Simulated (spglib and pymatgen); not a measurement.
Space group Pnma (No. 62); a = 5.5218 Å, b = 7.7525 Å, c = 5.4670 Å, α = 90.00°, β = 90.00°, γ = 90.00°

| atom | site | symmetry | x | y | z |
|---|---|---|---|---|---|
| Pr | 4c | .m. | 0.0416 | 0.2500 | 0.9910 |
| Cr | 4b | -1 | 0.0000 | 0.0000 | 0.5000 |
| O | 4c | .m. | 0.4840 | 0.2500 | 0.0776 |
| O | 8d | 1 | 0.2126 | 0.5414 | 0.2123 |

In the conventional cell, repeated periodically, the O atom at (0.4840, 0.2500, 0.0776) of the first cell is removed; no atom relaxes.

Problem. Give the symmetry of the changed crystal and its independent sites.

Solution. Monoclinic, point group m (order 2, from 8), Pearson symbol mP19. Geometry alone; nothing is said of energy. Sites in one of the equivalent settings:

Space group Pm (No. 6); a = 5.4670 Å, b = 7.7525 Å, c = 5.5218 Å, α = β = γ = 90.00°

```json
[
 {"atom": "Pr", "site": "1b", "symmetry": "m", "x": "0.5090", "y": "0.5000", "z": "0.5416"},
 {"atom": "Pr", "site": "1a", "symmetry": "m", "x": "0.4910", "y": "0.0000", "z": "0.4584"},
 {"atom": "Pr", "site": "1a", "symmetry": "m", "x": "0.0090", "y": "0.0000", "z": "0.9584"},
 {"atom": "Pr", "site": "1b", "symmetry": "m", "x": "0.9910", "y": "0.5000", "z": "0.0416"},
 {"atom": "Cr", "site": "2c", "symmetry": "1", "x": "0.0000", "y": "0.2500", "z": "0.5000"},
 {"atom": "Cr", "site": "2c", "symmetry": "1", "x": "0.5000", "y": "0.2500", "z": "0.0000"},
 {"atom": "O", "site": "1b", "symmetry": "m", "x": "0.4224", "y": "0.5000", "z": "0.9840"},
 {"atom": "O", "site": "1a", "symmetry": "m", "x": "0.5776", "y": "0.0000", "z": "0.0160"},
 {"atom": "O", "site": "1a", "symmetry": "m", "x": "0.9224", "y": "0.0000", "z": "0.5160"},
 {"atom": "O", "site": "2c", "symmetry": "1", "x": "0.7877", "y": "0.2914", "z": "0.7874"},
 {"atom": "O", "site": "2c", "symmetry": "1", "x": "0.2123", "y": "0.2086", "z": "0.2126"},
 {"atom": "O", "site": "2c", "symmetry": "1", "x": "0.2877", "y": "0.2086", "z": "0.7126"},
 {"atom": "O", "site": "2c", "symmetry": "1", "x": "0.7123", "y": "0.2914", "z": "0.2874"}
]
```

Structure: Materials Project mp-1105822, relaxed with DFT. Worked out with spglib and pymatgen to 0.01 Å.
